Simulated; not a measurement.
Input file for the program: R-PBE0/def2-TZVPPD on CH6AsBr (a complex). Files ending in .json are basis or fitting sets from the Basis Set Exchange.

Input for the program:
```yaml
crystal:
  periodic: [false, false, false]
  atoms:
    - {symbol: As, position_ang: [-0.16200513, 0.17629576, -0.31535778]}
    - {symbol: H, position_ang: [-1.20082346, -0.91808891, -0.51505773]}
    - {symbol: H, position_ang: [0.96449427, -0.83068732, -0.13223707]}
    - {symbol: H, position_ang: [0.09795560, 0.29750990, -1.81486621]}
    - {symbol: C, position_ang: [-0.91917140, 1.03794610, 3.47662435]}
    - {symbol: Br, position_ang: [-0.75886046, -0.90276770, 3.26577355]}
    - {symbol: H, position_ang: [-0.75404785, 1.48079990, 2.50045832]}
    - {symbol: H, position_ang: [-0.16466306, 1.35249315, 4.18897262]}
    - {symbol: H, position_ang: [-1.91822139, 1.24513920, 3.84356078]}
basis:
  gaussian:
    orbitals: def2-TZVPPD.json
hamiltonian:
  xc: {name: PBE0}
scf: {lower_state_search: off}
```

It printed:

```
Functional definition: PBE0
[...]
these checks for a lower state are left out or cut short: stability, starts, cluster_reference, orbital_swaps, neighbouring_geometries, increment
integrals: 0.20 GiB planned
1437 factors; their error is unknown
mean field: 1.68 GiB planned
mean field evaluation 1: about -132001.5903 eV, gradient 4.1e1 eV
mean field evaluation 2: about -131999.4494 eV, gradient 4.7e1 eV
mean field evaluation 4: about -132005.1796 eV, gradient 1.3e0 eV
mean field evaluation 8: about -132005.7272 eV, gradient 7.0e-1 eV
mean field evaluation 16: about -132005.7276 eV, gradient 2.4e-5 eV
mean field -132005.72759198 eV, -4851.1210123094 hartree, gradient 4.3e-6 eV, S^2 0.000000; 0 other end points of the search recorded, 0 dependent functions left out
reference -132005.72763406 eV, -4851.1210138557 hartree; 40, 40 occupied and 210, 210 virtual orbitals, 1437 factors
Total energy: -132005.72763406 eV, -4851.1210138557 hartree
Checks for a lower state left out: stability, starts, cluster_reference, orbital_swaps, neighbouring_geometries, increment
```

The run converged.

Cost: about 11 core-seconds (a rough figure).
